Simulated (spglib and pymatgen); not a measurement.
This cell was written in a non-standard basis with a shifted origin.

```
ZnNiF6
1.0
   10.79670    -4.67124    -5.75615
    2.98082    -0.12236    -4.24235
    5.17178    -0.38025     0.07649
F Ni Zn
6 1 1
Direct
  0.21374   0.66286   0.70356
  0.07411   0.33514   0.97612
  0.74639   0.26313   0.03128
  0.94119   0.60770   0.57639
  0.47384   0.20797   0.90410
  0.61347   0.53568   0.63155
  0.84379   0.93541   0.30383
  0.34379   0.93541   0.30383
```

Question: Find the space group, the conventional cell and the occupied Wyckoff positions.

Answer: Trigonal, point group -3, Pearson symbol hR8; the primitive cell holds 8 atoms. Sites, in one of the equivalent choices of origin:

Space group R-3, hexagonal axes (No. 148); a = b = 4.850 Å, c = 13.097 Å, α = β = 90.00°, γ = 120.00°

```csv
atom,site,symmetry,x,y,z
Zn,3b,-3.,0.0000,0.0000,0.5000
Ni,3a,-3.,0.0000,0.0000,0.0000
F,18f,1,0.0184,0.3093,0.0790
```

Coordinates from mp-1391273 of the Materials Project (computed, not measured). Worked out with spglib and pymatgen to 0.01 Å.
